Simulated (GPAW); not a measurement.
## Work function of Sc2NO2 MXene monolayer at several levels

How far do functional and basis move the work function of Sc2NO2 MXene monolayer?

Main program and level: GPAW 26.7.0; GPAW, PAW setups; layer in a repeated cell with vacuum, relaxation of atoms and in-plane cell, in the first sound run; inputs show where later runs differ.

## (1) The starting structure

The cell holds 5 atoms: 2 O, 2 Sc and 1 N. Its edges and angles: a = 3.155 Å, b = 3.155 Å, c = 20.922 Å, α = 90.0°, β = 90.0°, γ = 120.0°. Vacuum lies along c.

## (2) Relaxation

The atoms are relaxed first, since the surface dipole, and with it the work function, follows the positions of the outer layers.

File run.py:

```python
import json
import numpy as np
from ase import Atoms
from ase.filters import FrechetCellFilter
from ase.optimize import BFGS
from gpaw import GPAW, PW

slab = Atoms(
    ['O', 'Sc', 'N', 'Sc', 'O'],
    positions=[
        [-0.00000, 1.82130, 8.00000],
        [1.57729, 0.91065, 9.21613],
        [0.00000, 0.00000, 10.46084],
        [-0.00000, 1.82130, 11.70556],
        [1.57729, 0.91065, 12.92169]],
    cell=[[3.15458, 0.0, 0.0], [-1.57729, 2.73195, 0.0], [0.0, 0.0, 20.9217]],
    pbc=[True, True, True])

slab.calc = GPAW(mode=PW(600), xc='PBE', kpts={'size': (12, 12, 1), 'gamma': True},
                 occupations={'name': 'fermi-dirac', 'width': 0.05}, nbands='160%',
                 convergence={'density': 1e-05}, maxiter=200,
                 symmetry={'tolerance': 1e-3}, txt='slab.txt')
result = {}
# The in-plane cell is free; stress needs a cell that repeats along all three vectors
path = []
opt = BFGS(FrechetCellFilter(slab, mask=[1, 1, 0, 0, 0, 1]), maxstep=0.2)
opt.attach(lambda: path.append((slab.get_potential_energy(), slab.positions.tolist(), slab.get_forces().tolist())))
result['relaxed'] = bool(opt.run(fmax=0.02, steps=45))
result['path'] = path
result['cell'] = slab.cell.tolist()
print('in-plane lattice', slab.cell.cellpar().round(4)[[0, 1, 5]])
energy = slab.get_potential_energy()
fermi = slab.calc.get_fermi_level()
v = slab.calc.get_electrostatic_potential().mean((0, 1)) - fermi
n = slab.calc.get_pseudo_density().mean((0, 1))
L = slab.cell[2, 2]
z = np.arange(len(v)) * L / len(v)
low, high = slab.positions[:, 2].min(), slab.positions[:, 2].max()
below, above = np.interp([low - 5.8, high + 5.8], z, v)
slopes = [np.interp(x, z, np.gradient(v, z)) for x in (low - 5.8, high + 5.8)]
eps = np.array([[slab.calc.get_eigenvalues(k, s) for k in range(len(slab.calc.get_ibz_k_points()))]
                for s in range(slab.calc.get_number_of_spins())]) - fermi
top, bottom = eps[eps < 0].max(), eps[eps > 0].min()
dipole = slab.get_dipole_moment()[2]
print(f'energy {energy:.4f} eV, Fermi level {fermi:.4f} eV, dipole {dipole:.5f} e A')
print(f'potential 5.8 A off the faces, from the Fermi level: lower {below:.4f} eV, upper {above:.4f} eV')
print(f'slope of the potential there: lower {slopes[0]:.5f}, upper {slopes[1]:.5f} eV/A')
print(f'nearest levels on the mesh: {top:.4f} and {bottom:.4f} eV')
print('magnetic moment', round(slab.get_magnetic_moment(), 3))
result.update(energy=energy, fermi=fermi, dipole=dipole, below=below, above=above, slopes=slopes, edges=[top, bottom],
              z=z.tolist(), v=v.tolist(), n=n.tolist(), positions=slab.positions.tolist(),
              forces=slab.get_forces(apply_constraint=False).tolist(), moments=slab.get_magnetic_moments().tolist())
json.dump(result, open('result.json', 'w'))
```

Started as:

```console
$ OMP_NUM_THREADS=1 OPENBLAS_NUM_THREADS=1 python run.py
```

Output:

```text
Step          Energy          fmax
BFGS:    0      -38.074000        4.684699
BFGS:    1      -38.834691        3.156777
BFGS:    2      -39.572883        0.423446
BFGS:    3      -39.583332        0.373000
BFGS:    4      -39.652715        0.230144
BFGS:    5      -39.666488        0.171435
BFGS:    6      -39.671743        0.109022
BFGS:    7      -39.676364        0.142362
BFGS:    8      -39.681031        0.134528
BFGS:    9      -39.682185        0.066426
BFGS:   10      -39.680905        0.017724
in-plane lattice [  3.1992   3.1992 120.    ]
energy -39.6691 eV, Fermi level -3.4891 eV, dipole -0.00015 e A
potential 5.8 A off the faces, from the Fermi level: lower 7.4549 eV, upper 7.4557 eV
slope of the potential there: lower -0.00064, upper 0.00033 eV/A
nearest levels on the mesh: -0.0193 and 0.0065 eV
magnetic moment 0.0
```

Wall time 5.9 min (1 thread of INTEL XEON PLATINUM 8581C at 2.30GHz (Emerald Rapids), shared host); peak memory 0.42 GiB.

Numbers from this step:

```yaml
dipole_along_the_normal: -1.54e-4 e·Å
levels_nearest_the_fermi_level_on_the_mesh: -0.01929, 0.006510 eV from the Fermi level
```

The electrostatic potential energy of an electron (without an applied field's), less the Fermi level, planar mean by z:

```tsv
z (Å)	electrostatic potential energy of an electron (without an applied field's), less the Fermi level, planar mean (eV)
0.0	7.46
0.5	7.46
1.0	7.46
1.5	7.46
2.0	7.46
2.5	7.45
3.0	7.45
3.5	7.45
4.0	7.45
4.5	7.45
5.0	7.45
5.5	7.45
6.0	7.44
6.5	7.39
7.0	7.09
7.5	5.39
8.0	-4.29
8.5	-10.3
9.0	-13.7
9.5	-6.26
10.0	-1.50
10.5	-8.15
11.0	-1.29
11.5	-7.92
12.0	-13.4
12.5	-10.6
13.0	-1.77
13.5	5.89
14.0	7.18
14.5	7.40
15.0	7.44
15.5	7.45
16.0	7.45
16.5	7.45
17.0	7.46
17.5	7.46
18.0	7.46
18.5	7.46
19.0	7.46
19.5	7.46
20.0	7.46
20.5	7.46
```

The pseudo valence density, planar mean oscillates, so the rows of the table below give means over windows of 0.5 Å about each position, cut where the curve ends. Its maxima inside the range that stand out by 2 % of the span (Å: e/Å³): 9.07: 1.33, 10.46: 0.620, 11.86: 1.33. Its minima: 9.76: 0.348, 11.16: 0.348.

Table of pseudo valence density, planar mean by z; means over each step:

```tsv
z (Å)	pseudo valence density, planar mean (e/Å³)
5.0	3.0e-5
5.5	1.6e-4
6.0	8.8e-4
6.5	0.00496
7.0	0.0295
7.5	0.181
8.0	0.673
8.5	0.985
9.0	1.23
9.5	0.606
10.0	0.442
10.5	0.587
11.0	0.418
11.5	0.725
12.0	1.22
12.5	0.954
13.0	0.592
13.5	0.131
14.0	0.0217
14.5	0.00379
15.0	6.9e-4
15.5	1.3e-4
```

The relaxation lowered the energy of the cell by 1.61 eV (energies extrapolated to zero smearing; the optimiser's log prints free energies). The largest force left on a free atom is 0.018 eV/Å.

## (3) The slab's potential

The work function is the vacuum plateau of the electrostatic potential less the Fermi level; a dipole layer lets the two faces have plateaus of their own.

This step: GPAW, PAW setups; slab in vacuum (GPAW 26.7.0).

The cell differs from the one that the last finished run ended in (c 20.922 → 20.479 Å).

Changes to run.py since step 2:

```diff
@@ -3,4 +3,2 @@
 from ase import Atoms
-from ase.filters import FrechetCellFilter
-from ase.optimize import BFGS
 from gpaw import GPAW, PW
@@ -10,23 +8,16 @@
     positions=[
-        [-0.00000, 1.82130, 8.00000],
-        [1.57729, 0.91065, 9.21613],
-        [0.00000, 0.00000, 10.46084],
-        [-0.00000, 1.82130, 11.70556],
-        [1.57729, 0.91065, 12.92169]],
-    cell=[[3.15458, 0.0, 0.0], [-1.57729, 2.73195, 0.0], [0.0, 0.0, 20.9217]],
-    pbc=[True, True, True])
+        [-0.00000, 1.84709, 8.00000],
+        [1.59962, 0.92354, 8.80792],
+        [0.00000, 0.00000, 10.23949],
+        [-0.00000, 1.84709, 11.67108],
+        [1.59962, 0.92354, 12.47899]],
+    cell=[[3.19925, 0.0, 0.0], [-1.59962, 2.77063, 0.0], [0.0, 0.0, 20.479]],
+    pbc=[True, True, False])
 
-slab.calc = GPAW(mode=PW(600), xc='PBE', kpts={'size': (12, 12, 1), 'gamma': True},
+slab.calc = GPAW(mode=PW(500), xc='PBE', kpts={'size': (12, 12, 1), 'gamma': True},
                  occupations={'name': 'fermi-dirac', 'width': 0.05}, nbands='160%',
                  convergence={'density': 1e-05}, maxiter=200,
+                 poissonsolver={'dipolelayer': 'xy'},
                  symmetry={'tolerance': 1e-3}, txt='slab.txt')
 result = {}
-# The in-plane cell is free; stress needs a cell that repeats along all three vectors
-path = []
-opt = BFGS(FrechetCellFilter(slab, mask=[1, 1, 0, 0, 0, 1]), maxstep=0.2)
-opt.attach(lambda: path.append((slab.get_potential_energy(), slab.positions.tolist(), slab.get_forces().tolist())))
-result['relaxed'] = bool(opt.run(fmax=0.02, steps=45))
-result['path'] = path
-result['cell'] = slab.cell.tolist()
-print('in-plane lattice', slab.cell.cellpar().round(4)[[0, 1, 5]])
 energy = slab.get_potential_energy()
```

Output:

```text
energy -38.5750 eV, Fermi level -3.3911 eV, dipole -0.00009 e A
potential 5.8 A off the faces, from the Fermi level: lower 7.4472 eV, upper 7.4494 eV
slope of the potential there: lower -0.00095, upper 0.00095 eV/A
nearest levels on the mesh: -0.0162 and 0.0033 eV
magnetic moment 0.0
```

The job ended after 35 s (1 thread; peak memory 0.25 GiB).

This step gave:

```
dipole along the normal                    : -9.15e-5 e·Å
levels nearest the Fermi level on the mesh : -0.01621, 0.003268 eV from the Fermi level
upper work function                        : 7.449 eV
lower work function                        : 7.447 eV
```

Table of electrostatic potential energy of an electron (without an applied field's), less the Fermi level, planar mean by z:

```tsv
z (Å)	electrostatic potential energy of an electron (without an applied field's), less the Fermi level, planar mean (eV)
0.0	7.45
0.5	7.45
1.0	7.45
1.5	7.45
2.0	7.45
2.5	7.45
3.0	7.45
3.5	7.45
4.0	7.45
4.5	7.44
5.0	7.44
5.5	7.44
6.0	7.42
6.5	7.30
7.0	6.67
7.5	2.86
8.0	-10.2
8.5	-11.5
9.0	-11.9
9.5	-2.60
10.0	-4.61
10.5	-4.15
11.0	-2.82
11.5	-12.2
12.0	-11.3
12.5	-9.94
13.0	3.19
13.5	6.72
14.0	7.32
14.5	7.42
15.0	7.44
15.5	7.45
16.0	7.45
16.5	7.45
17.0	7.45
17.5	7.45
18.0	7.45
18.5	7.45
19.0	7.45
19.5	7.45
20.0	7.45
```

The pseudo valence density, planar mean by z:

z (Å), pseudo valence density, planar mean (e/Å³) and a bar:
```
     0.00       0.00 
     0.57       0.00 
     1.14       0.00 
     1.71       0.00 
     2.28       0.00 
     2.65       0.00 
     3.22       0.00 
     3.79       0.00 
     4.36       0.00 
     4.93       0.00 
     5.50       0.00 
     6.07       0.00 
     6.64       0.01 
     7.21       0.11 ###
     7.58       0.43 ##########
     8.15       0.94 #####################
     8.72       1.34 ##############################
     9.29       0.52 ############
     9.86       0.48 ###########
    10.43       0.58 #############
    11.00       0.36 ########
    11.57       1.25 ############################
    12.14       0.96 ######################
    12.70       0.70 ################
    13.08       0.23 #####
    13.65       0.03 #
    14.22       0.00 
    14.79       0.00 
    15.36       0.00 
    15.93       0.00 
    16.50       0.00 
    17.07       0.00 
    17.63       0.00 
    18.01       0.00 
    18.58       0.00 
    19.15       0.00 
    19.72       0.00 
    20.29       0.00
```

Force by atom:

```tsv
atom	x (eV/Å)	y (eV/Å)	z (eV/Å)	size
O1	0.0000	0.0000	-0.0683	0.0683
Sc2	0.0000	0.0000	0.0005	0.0005
N3	0.0000	0.0000	0.0000	0.0000
Sc4	0.0000	0.0000	-0.0005	0.0005
O5	0.0000	0.0000	0.0683	0.0683
```

The potential is flat to 9.5e-4 eV/Å where it is read, so the vacuum is wide enough.

## (4) Self-consistent run: xc = "vdW-DF2"

The same geometry under vdW-DF2, to see how far the functional moves the levels against the vacuum (the van der Waals functionals take revPBE setups).

Changes to run.py since step 3:

```diff
@@ -16,3 +16,3 @@
 
-slab.calc = GPAW(mode=PW(500), xc='PBE', kpts={'size': (12, 12, 1), 'gamma': True},
+slab.calc = GPAW(mode=PW(500), xc='vdW-DF2', kpts={'size': (12, 12, 1), 'gamma': True},
                  occupations={'name': 'fermi-dirac', 'width': 0.05}, nbands='160%',
```

Output:

```text
energy -146.8241 eV, Fermi level -3.7888 eV, dipole -0.00009 e A
potential 5.8 A off the faces, from the Fermi level: lower 7.9796 eV, upper 7.9818 eV
slope of the potential there: lower -0.00097, upper 0.00097 eV/A
nearest levels on the mesh: -0.0177 and 0.0070 eV
magnetic moment 0.0
```

Run time: 47 s. Hardware: 1 thread; peak memory 0.43 GiB.

This step gave:

```
dipole along the normal                    : -9.13e-5 e·Å
levels nearest the Fermi level on the mesh : -0.01771, 0.007027 eV from the Fermi level
upper work function                        : 7.982 eV
lower work function                        : 7.980 eV
```

Table of electrostatic potential energy of an electron (without an applied field's), less the Fermi level, planar mean by z:

```tsv
z (Å)	electrostatic potential energy of an electron (without an applied field's), less the Fermi level, planar mean (eV)
0.0	7.98
0.5	7.98
1.0	7.98
1.5	7.98
2.0	7.98
2.5	7.98
3.0	7.98
3.5	7.98
4.0	7.98
4.5	7.98
5.0	7.97
5.5	7.97
6.0	7.94
6.5	7.80
7.0	7.10
7.5	3.18
8.0	-9.95
8.5	-11.4
9.0	-12.0
9.5	-2.66
10.0	-4.55
10.5	-4.10
11.0	-2.89
11.5	-12.2
12.0	-11.2
12.5	-9.69
13.0	3.52
13.5	7.15
14.0	7.81
14.5	7.94
15.0	7.97
15.5	7.98
16.0	7.98
16.5	7.98
17.0	7.98
17.5	7.98
18.0	7.98
18.5	7.98
19.0	7.98
19.5	7.98
20.0	7.98
```

Table of pseudo valence density, planar mean by z:

z (Å), pseudo valence density, planar mean (e/Å³) and a bar:
```
     0.00       0.00 
     0.57       0.00 
     1.14       0.00 
     1.71       0.00 
     2.28       0.00 
     2.65       0.00 
     3.22       0.00 
     3.79       0.00 
     4.36       0.00 
     4.93       0.00 
     5.50       0.00 
     6.07       0.00 
     6.64       0.02 
     7.21       0.11 ###
     7.58       0.43 ##########
     8.15       0.95 #####################
     8.72       1.33 ##############################
     9.29       0.52 ############
     9.86       0.48 ###########
    10.43       0.59 #############
    11.00       0.36 ########
    11.57       1.25 ############################
    12.14       0.97 ######################
    12.70       0.70 ################
    13.08       0.22 #####
    13.65       0.03 #
    14.22       0.00 
    14.79       0.00 
    15.36       0.00 
    15.93       0.00 
    16.50       0.00 
    17.07       0.00 
    17.63       0.00 
    18.01       0.00 
    18.58       0.00 
    19.15       0.00 
    19.72       0.00 
    20.29       0.00
```

Force by atom:

```tsv
atom	x (eV/Å)	y (eV/Å)	z (eV/Å)	size
O1	0.000	0.000	-0.096	0.096
Sc2	0.000	0.000	-0.309	0.309
N3	0.000	0.000	0.000	0.000
Sc4	0.000	0.000	0.309	0.309
O5	0.000	0.000	0.096	0.096
```

The upper face's work function is 7.982 eV, against 7.449 eV in the first plane-wave PBE run at this geometry.

## (5) Self-consistent run: xc = "revPBE"

The same geometry under revPBE, to see how far the functional moves the levels against the vacuum.

Changes to run.py since step 4:

```diff
@@ -16,3 +16,3 @@
 
-slab.calc = GPAW(mode=PW(500), xc='vdW-DF2', kpts={'size': (12, 12, 1), 'gamma': True},
+slab.calc = GPAW(mode=PW(500), xc='revPBE', kpts={'size': (12, 12, 1), 'gamma': True},
                  occupations={'name': 'fermi-dirac', 'width': 0.05}, nbands='160%',
```

Output:

```text
energy -36.9685 eV, Fermi level -3.2591 eV, dipole -0.00009 e A
potential 5.8 A off the faces, from the Fermi level: lower 7.3041 eV, upper 7.3063 eV
slope of the potential there: lower -0.00095, upper 0.00095 eV/A
nearest levels on the mesh: -0.0162 and 0.0012 eV
magnetic moment 0.0
```

It took 36 s on 1 thread; peak memory 0.25 GiB.

Numbers from this step:

- dipole along the normal: -9.16e-5 e·Å
- levels nearest the Fermi level on the mesh: -0.01620, 0.001246 eV from the Fermi level
- upper work function: 7.306 eV
- lower work function: 7.304 eV

The upper face's work function is 7.306 eV, against 7.449 eV in the first plane-wave PBE run at this geometry.

## (6) Self-consistent run: xc = "RPBE"

The same geometry under RPBE, to see how far the functional moves the levels against the vacuum.

Changes to run.py since step 5:

```diff
@@ -16,3 +16,3 @@
 
-slab.calc = GPAW(mode=PW(500), xc='revPBE', kpts={'size': (12, 12, 1), 'gamma': True},
+slab.calc = GPAW(mode=PW(500), xc='RPBE', kpts={'size': (12, 12, 1), 'gamma': True},
                  occupations={'name': 'fermi-dirac', 'width': 0.05}, nbands='160%',
```

Output:

```text
energy -36.7200 eV, Fermi level -3.2420 eV, dipole -0.00009 e A
potential 5.8 A off the faces, from the Fermi level: lower 7.2952 eV, upper 7.2973 eV
slope of the potential there: lower -0.00094, upper 0.00094 eV/A
nearest levels on the mesh: -0.0162 and 0.0014 eV
magnetic moment 0.0
```

It took 36 s on 1 thread; peak memory 0.25 GiB.

Numbers from this step:

| Item | Value |
| --- | --- |
| levels nearest the Fermi level on the mesh | -0.01616, 0.001442 eV from the Fermi level |
| upper work function | 7.297 eV |
| lower work function | 7.295 eV |

The upper face's work function is 7.297 eV, against 7.449 eV in the first plane-wave PBE run at this geometry.

## (7) OptPBE vdW: xc = "optPBE-vdW"

The same geometry under optPBE-vdW, to see how far the functional moves the levels against the vacuum (the van der Waals functionals take revPBE setups).

Changes to run.py since step 6:

```diff
@@ -16,3 +16,3 @@
 
-slab.calc = GPAW(mode=PW(500), xc='RPBE', kpts={'size': (12, 12, 1), 'gamma': True},
+slab.calc = GPAW(mode=PW(500), xc='optPBE-vdW', kpts={'size': (12, 12, 1), 'gamma': True},
                  occupations={'name': 'fermi-dirac', 'width': 0.05}, nbands='160%',
```

Output:

```text
energy -60.1086 eV, Fermi level -3.5966 eV, dipole -0.00009 e A
potential 5.8 A off the faces, from the Fermi level: lower 7.7081 eV, upper 7.7102 eV
slope of the potential there: lower -0.00098, upper 0.00098 eV/A
nearest levels on the mesh: -0.0155 and 0.0035 eV
magnetic moment 0.0
```

It took 48 s on 1 thread; peak memory 0.43 GiB.

This step gave:

```
dipole along the normal                    : -9.14e-5 e·Å
levels nearest the Fermi level on the mesh : -0.01545, 0.003503 eV from the Fermi level
upper work function                        : 7.710 eV
lower work function                        : 7.708 eV
```

The upper face's work function is 7.710 eV, against 7.449 eV in the first plane-wave PBE run at this geometry.

## (8) Self-consistent run: xc = "LDA"

The same geometry under LDA, to see how far the functional moves the levels against the vacuum.

Changes to run.py since step 7:

```diff
@@ -16,3 +16,3 @@
 
-slab.calc = GPAW(mode=PW(500), xc='optPBE-vdW', kpts={'size': (12, 12, 1), 'gamma': True},
+slab.calc = GPAW(mode=PW(500), xc='LDA', kpts={'size': (12, 12, 1), 'gamma': True},
                  occupations={'name': 'fermi-dirac', 'width': 0.05}, nbands='160%',
```

Output:

```text
energy -42.3321 eV, Fermi level -3.7443 eV, dipole -0.00009 e A
potential 5.8 A off the faces, from the Fermi level: lower 7.8035 eV, upper 7.8057 eV
slope of the potential there: lower -0.00097, upper 0.00097 eV/A
nearest levels on the mesh: -0.0167 and 0.0054 eV
magnetic moment 0.0
```

Run time: 37 s. Hardware: 1 thread; peak memory 0.25 GiB.

This step gave:

| Property | Result |
| --- | --- |
| dipole along the normal | -9.07e-5 e·Å |
| levels nearest the Fermi level on the mesh | -0.01675, 0.005392 eV from the Fermi level |
| upper work function | 7.806 eV |
| lower work function | 7.804 eV |

Table of electrostatic potential energy of an electron (without an applied field's), less the Fermi level, planar mean by z:

z (Å), electrostatic potential energy of an electron (without an applied field's), less the Fermi level, planar mean (eV) and a bar from the least value:
```
        0        7.8 ##############################
        1        7.8 ##############################
        2        7.8 ##############################
        3        7.8 ##############################
        4        7.8 ##############################
        5        7.8 ##############################
        6        7.8 ##############################
        7        7.0 #############################
        8       -9.9 ###
        9      -11.5 
       10       -4.3 ###########
       11       -2.4 ##############
       12      -10.9 #
       13        3.5 #######################
       14        7.7 ##############################
       15        7.8 ##############################
       16        7.8 ##############################
       17        7.8 ##############################
       18        7.8 ##############################
       19        7.8 ##############################
       20        7.8 ##############################
```

The upper face's work function is 7.806 eV, against 7.449 eV in the first plane-wave PBE run at this geometry.

(Part 1 of 2 ends here.)

[Logs are printed without paths, hosts, clocks, repeated set-up lines and the standing remarks that a program may print on its own settings, such as how far it seeks lower states.]

[Hosts, paths, dates, database ids (printed as entryN), source tags and the programs' standing remarks are cut or masked in the printed files.]
